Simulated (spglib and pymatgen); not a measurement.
```cif
data_Co4Er4Ru4
_chemical_formula_sum 'Er4 Co4 Ru4'
_space_group_name_H-M_alt 'Imma'
_space_group_IT_number 74
_space_group_name_Hall '-I 2b 2'
_cell_length_a 5.01943
_cell_length_b 5.05495
_cell_length_c 7.72345
_cell_angle_alpha 90.000
_cell_angle_beta 90.000
_cell_angle_gamma 90.000
loop_
_atom_site_label
_atom_site_type_symbol
_atom_site_symmetry_multiplicity
_atom_site_Wyckoff_symbol
_atom_site_fract_x
_atom_site_fract_y
_atom_site_fract_z
_atom_site_occupancy
Er1 Er 4 e 0.00000 0.75000 0.12786 1
Co1 Co 4 c 0.25000 0.25000 0.25000 1
Ru1 Ru 4 b 0.00000 0.00000 0.50000 1
```

Q: What layers does a cut along (100) meet, and what is the surface unit cell?

A: Surface mesh 5.055 Å × 7.723 Å, angle 90.0°, area 39.04 Å². The stacking repeats (up to a lateral shift) every 2.510 Å. Layers (atoms within 0.1 Å grouped), per mesh:

```csv
layer,height (Å),atoms,gap to next (Å)
1,0.00,Co2,1.25
2,1.25,Er2 Ru2,1.25
```

Structure: Materials Project mp-1225544, relaxed with DFT. Analysis: spglib and pymatgen, 0.01 Å.
